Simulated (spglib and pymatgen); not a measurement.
DyGePt in Pnma

Space group Pnma (No. 62); a = 7.018 Å, b = 4.358 Å, c = 7.559 Å, α = β = γ = 90.00°

```tsv
atom	site	symmetry	x	y	z
Dy	4c	.m.	0.4970	0.2500	0.2952
Ge	4c	.m.	0.1898	0.7500	0.4120
Pt	4c	.m.	0.2053	0.2500	0.5837
```

Problem. Expand the sites to the full conventional cell.

Solution. 12 atoms, in fractional coordinates:

| atom | x | y | z |
|---|---|---|---|
| Dy | 0.0030 | 0.7500 | 0.7952 |
| Dy | 0.4970 | 0.2500 | 0.2952 |
| Dy | 0.5030 | 0.7500 | 0.7048 |
| Dy | 0.9970 | 0.2500 | 0.2048 |
| Ge | 0.1898 | 0.7500 | 0.4120 |
| Ge | 0.3102 | 0.2500 | 0.9120 |
| Ge | 0.6898 | 0.7500 | 0.0880 |
| Ge | 0.8102 | 0.2500 | 0.5880 |
| Pt | 0.2053 | 0.2500 | 0.5837 |
| Pt | 0.2947 | 0.7500 | 0.0837 |
| Pt | 0.7053 | 0.2500 | 0.9163 |
| Pt | 0.7947 | 0.7500 | 0.4163 |

Coordinates from mp-20739 of the Materials Project (computed, not measured). (spglib and pymatgen; tolerance 0.01 Å.)
